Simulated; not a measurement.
A set of related cells and their volume per atom.

Cell A: SiS2 (Ibam), 6 atoms in the cell, k-point mesh 8×8×8 on the run's own vectors.
```
CELL_PARAMETERS angstrom
      0.00000     0.00000     5.52668
      5.42170     0.00000     0.00000
     -2.71085     4.76771    -2.76334
ATOMIC_POSITIONS crystal
  Si 0.75000 0.00000 0.00000
  Si 0.25000 0.00000 0.00000
  S  0.11932 0.33618 0.23864
  S  0.88068 0.66382 0.76136
  S  0.38068 0.09754 0.76136
  S  0.61932 0.90246 0.23864
```

Cell B: SiS2 (I-42d), 6 atoms in the cell; this is a cell whose start was taken from, or built on, an entry of a structure database, and that this text hasn't matched to a measured one, k-point mesh 8×8×8 on the run's own vectors.
```
CELL_PARAMETERS angstrom
      5.39634     0.00000     0.00000
      0.00000     5.39634     0.00000
     -2.69817    -2.69817     4.38294
ATOMIC_POSITIONS crystal
  Si 0.25000 0.75000 0.50000
  Si 0.00000 0.00000 0.00000
  S  0.62500 0.64278 0.75000
  S  0.89278 0.37500 0.25000
  S  0.12500 0.10722 0.75000
  S  0.35722 0.87500 0.25000
```

Cell C: SiS2 (P3₂21), 9 atoms in the cell; this is a structure built by hand that this text hasn't matched to a measured one, k-point mesh 6×6×6 on the run's own vectors.
```
CELL_PARAMETERS angstrom
      5.65761     0.00000     0.00000
     -2.82881     4.89963     0.00000
      0.00000     0.00000     6.75984
ATOMIC_POSITIONS crystal
  Si 0.00000 0.45165 0.33333
  Si 0.54835 0.54835 0.00000
  Si 0.45165 0.00000 0.66667
  S  0.04453 0.68285 0.59628
  S  0.31715 0.36168 0.26295
  S  0.63832 0.95547 0.92961
  S  0.68285 0.04453 0.40372
  S  0.36168 0.31715 0.73705
  S  0.95547 0.63832 0.07039
```

Cell D: SiS2 (P2₁/c), 12 atoms in the cell; this is a cell whose start was taken from, or built on, an entry of a structure database, and that this text hasn't matched to a measured one, k-point mesh 6×6×4 on the run's own vectors.
```
CELL_PARAMETERS angstrom
     -1.39430     0.00000     5.65774
      6.16457     0.00000    -0.02504
      0.00000     7.70655     0.00000
ATOMIC_POSITIONS crystal
  Si 0.62146 0.12475 0.36472
  Si 0.37854 0.87525 0.63528
  Si 0.87854 0.87525 0.86472
  Si 0.12146 0.12475 0.13528
  S  0.51027 0.23005 0.60972
  S  0.48973 0.76995 0.39028
  S  0.98973 0.76995 0.10972
  S  0.01027 0.23005 0.89028
  S  0.49750 0.25678 0.13666
  S  0.50250 0.74322 0.86334
  S  0.00250 0.74322 0.63666
  S  0.99750 0.25678 0.36334
```

Computed with an electronic-structure code (plane waves, PAW), its PAW set soft_1. Each column's cells are at rest at that level. The structures are the rest points that the relaxations reached, not proven lowest. The meshes named are those of the closing points.

Values (Å³):

```tsv
cell	PBE+D3(BJ)	r2SCAN+D4 (own geometry)
A	23.81	24.60
B	21.27	21.76
C	20.82	21.24
D	22.38	23.07
```

With PBE+D3(BJ) the value is lowest for C and highest for A. With r2SCAN+D4 (own geometry) the value is lowest for C and highest for A.

The program is a quantum-chemistry and plane-wave code.
